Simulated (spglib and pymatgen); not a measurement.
**Rb₂CoBr₄: one structure**

Space group Pnma (No. 62); a = 9.773 Å, b = 7.593 Å, c = 13.336 Å, α = β = γ = 90.00°

```json
[
 {"atom": "Rb", "site": "4c", "symmetry": ".m.", "x": "0.1244", "y": "0.2500", "z": "0.0838"},
 {"atom": "Rb", "site": "4c", "symmetry": ".m.", "x": "0.0173", "y": "0.7500", "z": "0.3273"},
 {"atom": "Co", "site": "4c", "symmetry": ".m.", "x": "0.2264", "y": "0.2500", "z": "0.4238"},
 {"atom": "Br", "site": "8d", "symmetry": "1", "x": "0.1788", "y": "0.0054", "z": "0.8462"},
 {"atom": "Br", "site": "4c", "symmetry": ".m.", "x": "0.4828", "y": "0.2500", "z": "0.0903"},
 {"atom": "Br", "site": "4c", "symmetry": ".m.", "x": "0.1842", "y": "0.7500", "z": "0.0912"}
]
```

Which lines does a powder of this crystal give with Cu Kα radiation (λ = 1.54184 Å)?

Simulated powder pattern, Cu Kα, λ = 1.54184 Å (kinematic, ideal powder, no thermal factors, no anomalous dispersion; the 30 strongest lines at most, above 1 %, up to 2θ = 90°):

| 2θ (°) | d (Å) | I/Imax (%) | hkl |
|---|---|---|---|
| 16.09 | 5.508 | 21 | (102) |
| 16.21 | 5.469 | 24 | (111) |
| 23.19 | 3.836 | 48 | (013) |
| 23.43 | 3.796 | 52 | (020) |
| 26.05 | 3.420 | 17 | (121) |
| 26.74 | 3.334 | 72 | (004) |
| 27.03 | 3.299 | 32 | (022) |
| 27.12 | 3.288 | 17 | (203) |
| 28.20 | 3.165 | 98 | (301) |
| 28.28 | 3.155 | 32 | (104) |
| 28.56 | 3.126 | 100 | (122) |
| 29.80 | 2.998 | 24 | (220) |
| 30.56 | 2.925 | 74 | (221) |
| 30.61 | 2.921 | 49 | (311) |
| 30.68 | 2.914 | 28 | (114) |
| 32.34 | 2.769 | 41 | (123) |
| 32.75 | 2.734 | 18 | (222) |
| 34.12 | 2.628 | 49 | (303) |
| 36.14 | 2.486 | 37 | (223) |
| 38.45 | 2.341 | 16 | (205) |
| 44.62 | 2.031 | 20 | (421) |
| 47.40 | 1.918 | 36 | (026) |
| 47.92 | 1.898 | 42 | (040) |
| 48.83 | 1.865 | 18 | (423) |
| 51.16 | 1.785 | 18 | (226) |
| 54.57 | 1.682 | 17 | (522) |
| 55.72 | 1.650 | 18 | (044) |
| 55.85 | 1.646 | 24 | (514)+(136) |
| 56.53 | 1.628 | 26 | (341) |
| 60.13 | 1.539 | 18 | (343) |

Coordinates from mp-23366 of the Materials Project (computed, not measured). (spglib and pymatgen; tolerance 0.01 Å.)
